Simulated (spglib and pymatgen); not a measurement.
```cif
data_CdEu
_chemical_formula_sum 'Eu1 Cd1'
_space_group_name_H-M_alt 'Pm-3m'
_space_group_IT_number 221
_space_group_name_Hall '-P 4 2 3'
_cell_length_a 3.91685
_cell_length_b 3.91685
_cell_length_c 3.91685
_cell_angle_alpha 90.000
_cell_angle_beta 90.000
_cell_angle_gamma 90.000
loop_
_atom_site_label
_atom_site_type_symbol
_atom_site_symmetry_multiplicity
_atom_site_Wyckoff_symbol
_atom_site_fract_x
_atom_site_fract_y
_atom_site_fract_z
_atom_site_occupancy
Eu1 Eu 1 b 0.50000 0.50000 0.50000 1
Cd1 Cd 1 a 0.00000 0.00000 0.00000 1
```

Problem. List the strongest reflections for Ag Kα radiation (λ = 0.560885 Å).

Solution. Simulated powder pattern, Ag Kα, λ = 0.560885 Å (kinematic, ideal powder, no thermal factors, no anomalous dispersion; the 30 strongest lines at most, above 1 %, up to 2θ = 30°):

| 2θ (°) | I/Imax (%) | hkl |
|---|---|---|
| 8.21 | 2.1 | (100) |
| 11.62 | 100 | (110) |
| 16.47 | 20 | (200) |
| 18.43 | 1.3 | (210) |
| 20.20 | 44 | (211) |
| 23.37 | 14 | (220) |
| 26.17 | 20 | (310) |
| 28.72 | 4.9 | (222) |

The structure is the DFT-relaxed one (GGA, GGA+U or r2SCAN) of Materials Project entry mp-580236. (spglib and pymatgen; tolerance 0.01 Å.)
